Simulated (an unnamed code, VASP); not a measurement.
# Ti2Te2N in two plane-wave programs

Wanted: the spread between two codes on one cell, functional and k mesh. Of the first pair: The structure shown is the start of the unnamed-code relaxation below; VASP solves that cell, so the two are compared at the walk's first step.

Method: plane waves, with VASP 6.6.1 beside it; PBE, in the unnamed code.

### 1. The structure

The cell holds 5 atoms: 2 Te, 2 Ti and 1 N. Its edges and angles: a = 3.482 Å, b = 3.482 Å, c = 35.762 Å, α = 90.0°, β = 90.0°, γ = 60.0°. Vacuum lies along c. The height across the vacuum is the one that the program set for its solve, not the one typed.

### 2. The unnamed code: relaxation, PBE

The unnamed code runs on its default PAW (the set named soft_2) files.

The two programs are compared at the cell with which this relaxation starts, whose forces are those of its first step.

The input, input.yaml:

```yaml
crystal:
  lattice:
    - [3.48212041, 0.0, 0.0]
    - [1.74106021, 3.01560474, 0.0]
    - [0.0, 0.0, 22.26981574]
  atoms:
    - { symbol: Te, position: [0.33333333, 0.33333333, 0.63428156] }
    - { symbol: Te, position: [0.66666667, 0.66666667, 0.36571844] }
    - { symbol: Ti, position: [0.33333333, 0.33333333, 0.44312867] }
    - { symbol: Ti, position: [0.66666667, 0.66666667, 0.55687133] }
    - { symbol: "N", position: [0.0, 0.0, 0.5] }
  periodic: [true, true, false]
kpoints:
  mp_grid: { grid: [9, 9, 1] }
scf:
  occupations: { method: fermi_dirac, width: 0.05 }
hamiltonian:
  xc: pbe
  pseudopotentials: { kind: paw }
output:
  forces: true
  stress: true
relax:
  f_tol: 0.02
  max_steps: 50
  cell: {}
```

Started as:

```
$ dft run input.yaml --threads 4 --pin off --max-ram 8192MiB --backend cpu --events-out ev --progress --plain --runs-dir out
```

Numbers of over 12 decimals in the logs are rounded to 6 here.

The program printed:

```text
Warning: crystal.periodic: the lattice vector that does not repeat stood 0.000° off the slab's normal, 22.270 Å along it as the deck builds it. The run solves the slab on a vector along the normal, 35.762 Å long, with every atom where it was (on the deck's vector they left 16.29 Å outside them, and the widest stretch free of ions among them is 1.72 Å). A fractional position that the run reports is one of the run's ce [...]
crystal.periodic: the lattice vector that does not repeat stood 0.000° off the slab's normal, 22.270 Å along it as the deck builds it. The run solves the slab on a vector along the normal, 35.762 Å long, with every atom where it was (on the deck's vector they left 16.29 Å outside them, and the widest stretch free of ions among them is 1.72 Å). A fractional position that the run reports is one of the run's cell, which [...]
Engine: dft, x86_64-unknown-linux-gnu
Pseudopotentials: kind: paw
Pseudopotential: Te, paw, valence charge 16, recommended cutoff 420 eV (normal), Te.paw
Pseudopotential: Ti, paw, valence charge 12, recommended cutoff 420 eV (normal), Ti.paw
Pseudopotential: N, paw, valence charge 5, recommended cutoff 420 eV (normal), N.paw
Functional definition: PBE
  parameter kappa = 0.804
  parameter beta = 0.066725
  exchange = pbe_x(kappa = kappa, mu = beta*pi^2/3)
  correlation = pbe_c(beta = beta)
Crystal: 5 atoms, lattice volume = 375.523 Å³
Basis set: ecut = 420 eV, 7289 PW (Γ), exchange–correlation on 48×48×480 points (8 copies of the dense FFT grid, shifted against one another)
Bands: 37, of which v1, the nominal top of the filled ones, is band 31 counted from 1 (30 counted from 0)
Symmetry: 12 space group operations
Space group: P-3m1 (ITA 164), of the structure as read, at distance tolerance 7.2e-5 Å
k-points: 12 of 81
Non-local potential: Te, projectors of the file, l = 0: 2, l = 1: 2, l = 2: 2, l = 3: 2
Non-local potential: Ti, projectors of the file, l = 0: 3, l = 1: 2, l = 2: 3, l = 3: 1
Non-local potential: N, projectors of the file, l = 0: 2, l = 1: 2, l = 2: 1
PAW form: soft (Blöchl's): semilocal exchange-correlation on the pseudo side does not see the compensation charge
PAW one-centre angular grid: Te, 590 points (default); XC on 64 Gauss nodes
PAW one-centre angular grid: Ti, 590 points (default); XC on 64 Gauss nodes
PAW one-centre angular grid: N, 110 points (default); XC on 64 Gauss nodes
Initial density: superposition of atomic densities (neutral atoms: chi_scale 0, normalization atom), corrected by the library's trained network
Initial wavefunctions: pseudopotential atomic-orbital guess
[...]
SCF iter   2: F=—  HF=-19348.186462 eV  |F-HF|=—  |Δ(HF+E_count)|=   2.51e-3  Δρ=1.13e-3  dr2=1.43e-2  ethr=6.24e-5  ⟨swp⟩=3.7  Hψ=859  notcnv=0
SCF iter   3: F=—  HF=-19348.185278 eV  |F-HF|=—  |Δ(HF+E_count)|=   1.18e-3  Δρ=6.03e-4  dr2=1.94e-3  ethr=2.35e-5  ⟨swp⟩=3.1  Hψ=805  notcnv=0
SCF iter   4: F=—  HF=-19348.184973 eV  |F-HF|=—  |Δ(HF+E_count)|=   3.05e-4  Δρ=9.23e-5  dr2=4.67e-5  ethr=3.19e-6  ⟨swp⟩=3.2  Hψ=817  notcnv=0  defer=2
SCF iter   5: F=—  HF=-19348.185017 eV  |F-HF|=—  |Δ(HF+E_count)|=   4.35e-5  Δρ=3.02e-5  dr2=2.89e-6  ethr=7.66e-8  ⟨swp⟩=3.9  Hψ=998  notcnv=0  defer=2
SCF iter   6: F=-19348.185019 eV  HF=-19348.185019 eV  |F-HF|=1.68e-7  |Δ(HF+E_count)|=   2.44e-6  Δρ=6.27e-6  dr2=2.04e-7  ethr=8.20e-10  ⟨swp⟩=7.7  Hψ=2053  notcnv=0
SCF 5 converged in 6 iterations: F = -19348.185019 eV  dr2 = 2.04e-7
relax step   5: F+E_penalty+E_count = -19348.18501914 eV  Δ(F+E_penalty+E_count) = -1.370e-2 eV  max|allowed force component| = 6.361e-2 eV/Å  Δτ_max = 0.0326 Å  P = -0.392 N/m  Ω = 340.173 Å³  energy of the carried Pulay correction = +6.955e-3 eV  fix = [c, alpha, beta]  reactions: c -0.000 N/m  (6 SCF iters, dr2 threshold 5.00e-7 eV, accepted)
[...]
relax step   6: F+E_penalty+E_count = -19348.18573156 eV  Δ(F+E_penalty+E_count) = -7.124e-4 eV  max|allowed force component| = 2.472e-2 eV/Å  Δτ_max = 0.0067 Å  P = -0.025 N/m  Ω = 339.060 Å³  energy of the carried Pulay correction = +7.185e-3 eV  fix = [c, alpha, beta]  reactions: c -0.000 N/m  (6 SCF iters, dr2 threshold 2.53e-7 eV, accepted)
[...]
relax step   7: F+E_penalty+E_count = -19348.18580582 eV  Δ(F+E_penalty+E_count) = -7.425e-5 eV  max|allowed force component| = 7.702e-3 eV/Å  Δτ_max = 0.0039 Å  P = +0.018 N/m  Ω = 339.101 Å³  energy of the carried Pulay correction = +7.177e-3 eV  fix = [c, alpha, beta]  reactions: c +0.000 N/m  (6 SCF iters, dr2 threshold 3.82e-8 eV, accepted)
[...]
relax step   8: F+E_penalty+E_count = -19348.18102921 eV  Δ(F+E_penalty+E_count) = +4.777e-3 eV  max|allowed force component| = 7.795e-3 eV/Å  Δτ_max = 0.0000 Å  P = -0.045 N/m  Ω = 339.101 Å³  fix = [c, alpha, beta]  reactions: c -0.000 N/m  stress off target by 4.51e-2 N/m on what of the cell is left free  SCF on the basis re-selected at this cell (its energy is not comparable with the rows above)  (8 SCF iters)
basis re-selected at this cell: Δ(F+E_penalty+E_count) = +4.777e-3 eV, ΔP = -0.063 N/m vs the last step (what re-selecting the basis moved, of the pressure what is left beyond the Pulay correction that the steps carried, after the strain that the cell walked since its last selection, with what the two solves' SCF thresholds leave and, on support functions, any second-order correction that the steps lacked; it is no m [...]
SCF converged after 8 iterations
Free energy (F): -19348.181029 eV
Harris-Foulkes:  -19348.181029 eV  (|F-HF|=5.82e-11)
Internal energy: -19348.165818 eV  (E = F + TS)
E sigma→0 (E₀):  -19348.173424 eV
Entropy (-TS):   -0.015211 eV (-3.042 meV/atom)
Fermi energy:    -4.412787 eV
--- Per-component energies (eV) ---
  E_band       = -1769.255554
  E_kinetic    = 1039.987695
  E_local      = -223445.316931  (includes V_loc(G=0)·N_el)
  E_nonlocal   = -559.831593
  E_hartree    = 111424.456937
  E_xc         = -506.810453
  E_vxc        = -532.975269  (∫ρ·V_xc dr)
  E_paw        = -11546.672519  (= ΣΔE_a)
  E_vpaw       = -1120.032162  (= ΣTr[D̂ρ^β])
  E_aug_tail   = -0.000079  (compensation charges beyond the density's cutoff)
  E_ewald      = 104246.021125
  E_smearing   = -0.015211  (= −TS)
  E_closure    = 0.000000  (closes the sum)
  Σ components = -19348.181029   (vs F -19348.181029, Δ=0.00e0)
--- Forces (eV/Å), atoms counted from 1 ---
  atom   1  Te    -0.00000000     0.00000000     0.00666954
  atom   2  Te     0.00000000    -0.00000000    -0.00666954
  atom   3  Ti     0.00000000    -0.00000000     0.00779465
  atom   4  Ti    -0.00000000     0.00000000    -0.00779465
  atom   5  N     -0.00000000    -0.00000000     0.00000000
  max |Σ_I F_I| component: 8.67e-19 eV/Å
--- 2D stress c σ (N/m, compression-positive) ---
       -0.045146      -0.000000      -0.000000
       -0.000000      -0.045146      -0.000000
       -0.000000      -0.000000      -0.000000
  P = ½ c Tr σ = -0.0451 N/m
--- Relaxed structure (7 steps of the walk, 7 accepted, 1 SCFs on fresh bases) ---
  F+E_penalty+E_count = -19348.18102921 eV   max|allowed force component| = 7.795e-3 eV/Å   (the final SCF, on the basis selected at the relaxed cell)
  cell:  # Å, volume = 339.1012 Å³
    - [3.308951, -2.7431899805368537e-9, 0]
    - [1.654475, 2.865635, 0]
    - [0, 0, 35.761702]
  atoms:
    - { symbol: Te, position: [0.333333, 0.333333, 0.398292] }
    - { symbol: Te, position: [0.666667, 0.666667, 0.224436] }
    - { symbol: Ti, position: [0.333333, 0.333333, 0.282793] }
    - { symbol: Ti, position: [0.666667, 0.666667, 0.339935] }
    - { symbol: N, position: [0, 0, 0.311364] }
```

It took 8.2 s on 4 threads of AMD EPYC 9R45 (Zen 5), shared host; peak memory 0.87 GiB.

The column dr2 measures how far the density is from self-consistency, as an energy; F and HF (Harris–Foulkes) agree once it is small.

### 3. VASP: single point, PBE, start cell, pair 1

The same cell, functional, mesh and smearing now go to VASP, with its own data sets.

Lines of VASP's logs that name or quote its potential files are left out.

The input, INCAR:

```
SYSTEM = Ti2Te2N
PREC = Accurate
ENCUT = 520
EDIFF = 1E-06
NELM = 120
ISMEAR = -1
SIGMA = 0.05
LREAL = .FALSE.
ALGO = Normal
GGA = PE
NBANDS = 26
LASPH = .TRUE.
LORBIT = 11
LWAVE = .FALSE.
LCHARG = .FALSE.
ISIF = 2
LDIPOL = .TRUE.
IDIPOL = 3
DIPOL = 0.5 0.5 0.311
LVHAR = .TRUE.
GGA_COMPAT = .FALSE.
NELMDL = -8
KPAR = 2
```

The input, POSCAR:

```
Ti2Te2N
1.0
    3.4821200000      0.0000000000      0.0000000000
    1.7410600000      3.0156050000      0.0000000000
    0.0000000000      0.0000000000     35.7617020000
Te Ti N
2 2 1
Direct
    0.3333332781      0.3333334439      0.3949849199
    0.6666667219      0.6666665561      0.2277431315
    0.3333332781      0.3333334439      0.2759486671
    0.6666667219      0.6666665561      0.3467794122
    0.0000000000      0.0000000000      0.3113640397
```

The input, KPOINTS:

```
Automatic mesh
0
Gamma
9 9 1
0 0 0
```

PAW data sets: Te, Ti_sv and N (PBE family, release 64).

Started as:

```
$ mpirun -np 2 vasp_std
```

The program printed:

```text
[banner, memory and clock lines left out]
running    2 mpi-ranks, on    1 nodes
 distrk:  each k-point on    1 cores,    2 groups
 distr:  one band on    1 cores,    1 groups

 POSCAR found type information on POSCAR TeTiN
 POSCAR found :  3 types and       5 ions
 LDA part: xc-table for (Slater+PW92), standard interpolation
 POSCAR, INCAR and KPOINTS ok, starting setup
 FFT: planning ... GRIDC
 FFT: planning ... GRID_SOFT
 FFT: planning ... GRID
 WAVECAR not read
 entering main loop
       N       E                     dE             d eps       ncg     rms          rms(c)
DAV:   1     0.371302938333E+03    0.37130E+03   -0.18679E+04   776   0.125E+03
DAV:   2     0.168381999163E+02   -0.35446E+03   -0.34941E+03   758   0.341E+02
DAV:   3    -0.354815765940E+02   -0.52320E+02   -0.51881E+02  1040   0.119E+02
DAV:   4    -0.406358477681E+02   -0.51543E+01   -0.51340E+01  1000   0.322E+01
DAV:   5    -0.410850271203E+02   -0.44918E+00   -0.44900E+00   936   0.784E+00
DAV:   6    -0.410942992131E+02   -0.92721E-02   -0.92713E-02   976   0.153E+00
DAV:   7    -0.410946759302E+02   -0.37672E-03   -0.37671E-03   944   0.228E-01
DAV:   8    -0.410946815167E+02   -0.55865E-05   -0.55864E-05   992   0.357E-02    0.197E+01
DAV:   9    -0.366200236898E+02    0.44747E+01   -0.78573E+01   842   0.568E+01    0.149E+01
DAV:  10    -0.345204131929E+02    0.20996E+01   -0.34725E+01   850   0.374E+01    0.650E+00
DAV:  11    -0.340679028768E+02    0.45251E+00   -0.31126E+00   820   0.119E+01    0.364E+00
DAV:  12    -0.341182159771E+02   -0.50313E-01   -0.14141E+00   972   0.742E+00    0.262E+00
DAV:  13    -0.340199482988E+02    0.98268E-01   -0.49245E-01   856   0.487E+00    0.103E+00
DAV:  14    -0.340179442586E+02    0.20040E-02   -0.66417E-02   974   0.185E+00    0.737E-01
[...]
DAV:  21    -0.340164592579E+02   -0.57353E-04   -0.65050E-05   854   0.533E-02    0.234E-02
DAV:  22    -0.340165220864E+02   -0.62828E-04   -0.13900E-05   740   0.261E-02    0.763E-03
DAV:  23    -0.340165774620E+02   -0.55376E-04   -0.54908E-06   652   0.125E-02    0.464E-03
DAV:  24    -0.340165950781E+02   -0.17616E-04   -0.59164E-07   422   0.675E-03    0.314E-03
DAV:  25    -0.340166067691E+02   -0.11691E-04   -0.38514E-07   452   0.376E-03    0.270E-03
DAV:  26    -0.340166102138E+02   -0.34447E-05   -0.11619E-07   352   0.201E-03    0.155E-03
DAV:  27    -0.340166129423E+02   -0.27285E-05   -0.63927E-08   356   0.151E-03    0.502E-04
DAV:  28    -0.340166136857E+02   -0.74345E-06   -0.50780E-08   348   0.143E-03
   1 F= -.34016614E+02 E0= -.34008439E+02  d E =-.163497E-01
```

(Continued in part 2 of 2.)

[Lines on the potential files, build, host, timing and source positions are cut from VASP's logs without a mark.]

[Logs are printed without paths, hosts, clocks, repeated set-up lines and the standing remarks that a program may print on its own settings, such as how far it seeks lower states.]

[Hosts, paths, dates, database ids (printed as entryN), source tags and the programs' standing remarks are cut or masked in the printed files.]

[VASP runs that did not converge can be left out without a line of their own.]
